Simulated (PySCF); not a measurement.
Gas-phase reaction: 2 H2CSiH2 + C3H4 (allene) → Si2C + 4 CH3

Energies from PySCF, thermal terms from the rigid-rotor harmonic-oscillator model, ideal gas at 1 bar. S°(298 K) at PBE0/def2-TZVP differs from the NASA 1993 table for Si2C (+23 J/mol/K); whether the harmonic model or the table's entry is off was not settled. † marks an energy on the PBE0/def2-TZVP geometry and frequencies; other levels use their own. MP2 and CCSD(T) freeze the core. 6-31G* has spherical d functions here. Open shells (unrestricted): CH3 (multiplicity 2); the rest are closed-shell singlets. B3LYP is the form with VWN-RPA correlation. H2CSiH2: computed as isolated molecules; such fragments, hydroxides, amides, oligomers or adducts are transient or little studied in the gas. MP2 isn't extrapolated to the basis-set limit; its ΔH°(298 K) is 546.1 kJ in def2-SVP and 568.0 kJ in def2-TZVPP. CCSD(T) isn't extrapolated to the basis-set limit; its ΔH°(298 K) is 539.6 kJ in def2-SVP and 553.9 kJ in def2-TZVPP. The harmonic model lacks anharmonicity and excited electronic states, which grow with temperature; levels with a mode under 35 cm⁻¹ are left out. Warning, large T1 diagnostic: Si2C (CCSD(T)/def2-SVP†). Warning, point group unlike the PBE0 one: Si2C (B3LYP/6-31G*).

```csv
level,"ΔE electronic, kJ","ΔH°(298 K), kJ","ΔS°(298 K), J/K","ΔG°(1000 K), kJ"
B3LYP/6-31G*,547,535,305,226
CCSD(T)/def2-SVP†,551,540,311,227
MP2/def2-TZVPP†,580,568,311,256
PBE/def2-SVP,622,611,316,295
PBE/def2-TZVP†,598,587,311,274
PBE0/def2-QZVP†,568,556,311,244
LDA/def2-TZVP†,754,743,311,430
ωB97M-V/def2-TZVP†,587,575,311,263
```
ΔH° is lowest at B3LYP/6-31G* and highest at LDA/def2-TZVP†. No reference value is set beside these.
